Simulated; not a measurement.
A self-consistent single point of Cr (P4/nmm, 2 atoms in the cell) with the unnamed code.

Method of the run: PBE (plane waves, PAW; the unnamed code).

```xyz
2
Lattice="2.8714 0.0000 0.0000 0.0000 2.8714 0.0000 0.0000 0.0000 2.8714" Properties=species:S:1:pos:R:3 pbc="T T T"
Cr     0.0000     0.0000     0.0500
Cr     1.4357     1.4357     1.4357
```
Moments meant for the start (each program seeds them in its own way; μB, in the order of the atoms Cr Cr): 1.5 -1.5.

Reference input (self-consistent single point, DFT, PBE, plane waves, default PAW files): basis.ecutwfc = 30.9 Ry; kpoints.mp_grid.grid = 9 9 9; hamiltonian.xc = pbe; hamiltonian.pseudopotentials = {kind: paw} (the program's default PAW files); magnetization.spin_polarized = true; scf.occupations.method = fermi_dirac; scf.occupations.width = 0.0073 Ry. This run's input differs from it in these lines:

Input for the unnamed code:
```diff
@@ -9,3 +9,3 @@
 basis:
-  ecutwfc: 30.9 Ry
+  ecutwfc: 46.3 Ry
 kpoints:
```

The program printed (abridged):

```
SCF iter   1: F=—  HF=-6760.681926 eV  |F-HF|=—  |Δ(HF+E_count)|=         —  Δρ=1.51e-1 (↑1.51e-1 ↓1.51e-1)  dr2=1.12e1  dr2_m=1.85e0  M=-0.000 μB ∫|m|=0.595 μB  β_m=0.30  ethr=3.10e-3  ⟨swp⟩=3.6  Hψ=10289  notcnv=0
Mixer restart at iter 1: flushing history
all-band conjugate gradients solve this SCF's bands
preconditioner: auto → none
   [... lines left out ...]
SCF iter  11: F=—  HF=-6755.507739 eV  |F-HF|=—  |Δ(HF+E_count)|=   2.11e-7  Δρ=7.23e-6 (↑7.23e-6 ↓5.55e-6)  dr2=2.12e-8  dr2_m=2.34e-9  M=-0.000 μB ∫|m|=2.131 μB  β_m=0.76  ethr=2.52e-10  ⟨swp⟩=2.0  Hψ=5218  notcnv=0
SCF iter  12: F=-6755.507739 eV  HF=-6755.507739 eV  |F-HF|=1.73e-9  |Δ(HF+E_count)|=   1.38e-9  Δρ=2.86e-6 (↑2.12e-6 ↓2.86e-6)  dr2=2.85e-9  dr2_m=4.81e-10  M=0.000 μB ∫|m|=2.131 μB  ethr=7.57e-11  ⟨swp⟩=2.0  Hψ=8748  notcnv=0
SCF 1 converged in 12 iterations: F = -6755.507739 eV  dr2 = 2.85e-9
Magnetization: 0.0000 μB (14.0000 up, 14.0000 down)
Absolute magnetization: 2.1306 μB (∫|ρ↑−ρ↓|, with the PAW one-centre terms)
Spin contamination: 0.4307 ħ² per cell (⟨S²⟩ above its minimum at these occupations)
Per-site moments (μB) at R_I (Å): [(0.9888093504234426, 1.0139839017346581), (-0.9888091941826863, 1.0139839017346581)]
Free energy (F): -6755.507739 eV
Internal energy: -6755.476141 eV  (E = F + TS)
E sigma→0 (E₀):  -6755.491940 eV
Entropy (-TS):   -0.031598 eV (-15.799 meV/atom)
Fermi energy:    18.885893 eV
--- Forces (eV/Å), atoms counted from 1 ---
  atom   1  Cr     0.00000000     0.00000000    -0.27943693
  atom   2  Cr    -0.00000000     0.00000000     0.27943684
--- Stress (GPa, compression-positive) ---
       -1.409494       0.000000      -0.000000
        0.000000      -1.409494       0.000000
        0.000000       0.000000      -1.440689
  P = ⅓ Tr σ = -1.4199 GPa (-14.199 kbar)
  The stress holds the Pulay correction. Without it, at fixed plane waves, as pw.x and ABINIT print it: P = -1.4334 GPa
```

The run converged in 12 iterations. Against the reference run the free energy goes down by 3.1 meV/atom, the pressure hardly changes (-1.35 to -1.42 GPa) and the largest force moves little (0.280 to 0.279 eV/Å).

The starting cell has typed, rounded lattice constants, without a prior relaxation at this level. Its lattice was rescaled by up to half a per cent. One atom was moved a little off its site on purpose. The magnetic order is the one reached from the typed start; others were not searched systematically. The unnamed code's pressure includes its estimate of the finite-basis (Pulay) stress.
